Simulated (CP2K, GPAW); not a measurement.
A GPAW input for a self-consistent single point of ZnS (P1, 2 atoms in the cell) (DFT LDA (Perdew-Wang 92), plane waves, GPAW PAW datasets LDA (gpaw-data 1.0.1)):

```python
from ase import Atoms
from ase.units import GPa
from gpaw import GPAW, PW, FermiDirac

atoms = Atoms(['Zn', 'S'],
              cell=[[0.000000, 2.693685, 2.693685],
                    [2.693685, 0.000000, 2.693685],
                    [2.693685, 2.693685, 0.000000]],
              scaled_positions=[[0.004230, -0.005464, 0.001265],
                                [0.245770, 0.255464, 0.248735]],
              pbc=True)

calc = GPAW(mode=PW(800),
            xc='LDA',
            kpts=(7, 7, 7),
            occupations=FermiDirac(0.05),
            nbands=-8,
            convergence={'forces': 0.001, 'bands': -6},
            symmetry={'symmorphic': False, 'tolerance': 0.0005},
            maxiter=150)

atoms.calc = calc

energy = atoms.get_potential_energy()
print('Energy (eV):', round(energy, 6))
forces = atoms.get_forces()
print('Forces (eV/Ang):')
print(forces.round(5))
stress = atoms.get_stress()
print('Stress (GPa, Voigt):', (stress / GPa).round(4))
```

Problem. Give the CP2K input for the same structure, mesh, smearing and functional.

Solution. This is the input that was run; spellings and numerical settings could be chosen otherwise.

```
&GLOBAL
  PROJECT scf
  RUN_TYPE ENERGY_FORCE
  PRINT_LEVEL LOW
&END GLOBAL
&FORCE_EVAL
  METHOD Quickstep
  STRESS_TENSOR ANALYTICAL
  &DFT
    BASIS_SET_FILE_NAME BASIS_MOLOPT
    POTENTIAL_FILE_NAME GTH_POTENTIALS
    &QS
      METHOD GPW
      EPS_DEFAULT 1E-10
    &END QS
    &MGRID
      CUTOFF 600
      REL_CUTOFF 50
      NGRIDS 5
    &END MGRID
    &SCF
      SCF_GUESS ATOMIC
      EPS_SCF 1E-7
      MAX_SCF 100
      ADDED_MOS 4
      &DIAGONALIZATION
        ALGORITHM STANDARD
      &END DIAGONALIZATION
      &MIXING
        METHOD BROYDEN_MIXING
        ALPHA 0.3
        NBUFFER 10
        BETA 1.5
      &END MIXING
      &SMEAR ON
        METHOD FERMI_DIRAC
        ELECTRONIC_TEMPERATURE [K] 580.23
      &END SMEAR
    &END SCF
    &KPOINTS
      SCHEME MONKHORST-PACK 7 7 7
    &END KPOINTS
    &XC
      &XC_FUNCTIONAL PADE
      &END XC_FUNCTIONAL
    &END XC
    &PRINT
      &MO
        EIGENVALUES T
        OCCUPATION_NUMBERS T
        NDIGITS 8
        FILENAME mo
        &EACH
          QS_SCF 0
        &END EACH
        ADD_LAST NUMERIC
      &END MO
      &MULLIKEN OFF
      &END MULLIKEN
    &END PRINT
  &END DFT
  &SUBSYS
    &CELL
      A 3.80944600 0.00000000 0.00000000
      B 1.90472300 3.29907700 0.00000000
      C 1.90472300 1.09969200 3.11040000
      PERIODIC XYZ
    &END CELL
    &COORD
      SCALED
      Zn       0.00423000    -0.00546400     0.00126500
      S        0.24577000     0.25546400     0.24873500
    &END COORD
    &KIND Zn
      BASIS_SET DZVP-MOLOPT-SR-GTH-q12
      POTENTIAL GTH-PADE-q12
    &END KIND
    &KIND S
      BASIS_SET DZVP-MOLOPT-SR-GTH-q6
      POTENTIAL GTH-PADE-q6
    &END KIND
  &END SUBSYS
  &PRINT
    &FORCES ON
    &END FORCES
    &STRESS_TENSOR ON
    &END STRESS_TENSOR
  &END PRINT
&END FORCE_EVAL
```

Basis, cutoffs, solver keys and any potentials are the target program's own. This input uses DFT LDA (Pade form), GPW, DZVP-MOLOPT-SR-GTH basis, GTH-PADE potentials (GTH_POTENTIALS). LDA parametrisations can differ slightly between programs.

The starting cell comes from a database of computed structures (which also holds hypothetical and non-ambient phases and stackings), without a prior relaxation at this level. Its atoms were displaced at random from the sites of space group no. 216.
